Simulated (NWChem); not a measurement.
System: CH₃BF₂O; SMILES FB(F)OC

```xyz
8

B     -0.0332     0.5255     0.0000
F     -0.7263     1.6483     0.0000
F      1.2915     0.6096     0.0000
O     -0.6799    -0.6445     0.0000
C     -0.0187    -1.8876     0.0000
H     -0.3193    -2.4573     0.8920
H     -0.3193    -2.4573    -0.8920
H      1.0756    -1.7717     0.0000
```
Atoms are numbered in this order, from 1.

Results from NWChem. Pople sets run with spherical d functions. All runs use the structure optimised with PBE0/def2-SVP. Core excitations by TDA in a window of 1s orbitals, non-relativistic and unshifted: absolute energies depend strongly on the exact-exchange share.

For level B K edge, BHandHLYP/6-311G**:

| Item | Value |
|---|---|
| first 1s excitation (eV) | 191.5 |
| dipole oscillator strength of the first | 0.1060 |
| first state with f > 0.002 (eV) | 191.5 |
| dipole oscillator strength of that state | 0.1060 |

Problem. How do the values read with level B K edge, PBE0/6-311G** instead?

Solution. 
| Item | Value |
|---|---|
| first 1s excitation (eV) | 186.0 |
| dipole oscillator strength of the first | 0.0790 |
| first state with f > 0.002 (eV) | 186.0 |
| dipole oscillator strength of that state | 0.0790 |
